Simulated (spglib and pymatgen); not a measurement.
**Sc₆Al₁₆Os₇: one structure**

Input:

```yaml
crystal:
  lattice:
    - [0.00000, 6.16852, 6.16852]
    - [6.16852, 0.00000, 6.16852]
    - [6.16852, 6.16852, 0.00000]
  atoms:
    - { symbol: Sc, position: [0.21418, 0.21418, 0.78582] }
    - { symbol: Sc, position: [0.78582, 0.78582, 0.21418] }
    - { symbol: Sc, position: [0.78582, 0.21418, 0.21418] }
    - { symbol: Sc, position: [0.21418, 0.78582, 0.78582] }
    - { symbol: Sc, position: [0.21418, 0.78582, 0.21418] }
    - { symbol: Sc, position: [0.78582, 0.21418, 0.78582] }
    - { symbol: Al, position: [0.37879, 0.37879, 0.86363] }
    - { symbol: Al, position: [0.62121, 0.62121, 0.13637] }
    - { symbol: Al, position: [0.62121, 0.13637, 0.62121] }
    - { symbol: Al, position: [0.37879, 0.86363, 0.37879] }
    - { symbol: Al, position: [0.37879, 0.37879, 0.37879] }
    - { symbol: Al, position: [0.62121, 0.62121, 0.62121] }
    - { symbol: Al, position: [0.13637, 0.62121, 0.62121] }
    - { symbol: Al, position: [0.86363, 0.37879, 0.37879] }
    - { symbol: Al, position: [0.16337, 0.16337, 0.50989] }
    - { symbol: Al, position: [0.83663, 0.83663, 0.49011] }
    - { symbol: Al, position: [0.83663, 0.49011, 0.83663] }
    - { symbol: Al, position: [0.16337, 0.50989, 0.16337] }
    - { symbol: Al, position: [0.16337, 0.16337, 0.16337] }
    - { symbol: Al, position: [0.83663, 0.83663, 0.83663] }
    - { symbol: Al, position: [0.49011, 0.83663, 0.83663] }
    - { symbol: Al, position: [0.50989, 0.16337, 0.16337] }
    - { symbol: Os, position: [0.50000, 0.50000, 0.50000] }
    - { symbol: Os, position: [0.50000, 0.50000, 0.00000] }
    - { symbol: Os, position: [0.00000, 0.00000, 0.50000] }
    - { symbol: Os, position: [0.00000, 0.50000, 0.50000] }
    - { symbol: Os, position: [0.50000, 0.00000, 0.00000] }
    - { symbol: Os, position: [0.50000, 0.00000, 0.50000] }
    - { symbol: Os, position: [0.00000, 0.50000, 0.00000] }
```

Find the space group, the conventional cell and the occupied Wyckoff positions.

Cubic, point group m-3m, Pearson symbol cF116; the primitive cell holds 29 atoms. Sites, in one of the equivalent choices of origin:

Space group Fm-3m (No. 225); a = b = c = 12.337 Å, α = β = γ = 90.00°

| atom | site | symmetry | x | y | z |
|---|---|---|---|---|---|
| Sc | 24e | 4m.m | 0.0000 | 0.0000 | 0.2142 |
| Al | 32f | .3m | 0.3788 | 0.3788 | 0.3788 |
| Al | 32f | .3m | 0.1634 | 0.1634 | 0.1634 |
| Os | 4b | m-3m | 0.5000 | 0.5000 | 0.5000 |
| Os | 24d | m.mm | 0.0000 | 0.2500 | 0.2500 |

Coordinates from mp-1194206 of the Materials Project (computed, not measured). By spglib and pymatgen, symprec 0.01 Å.
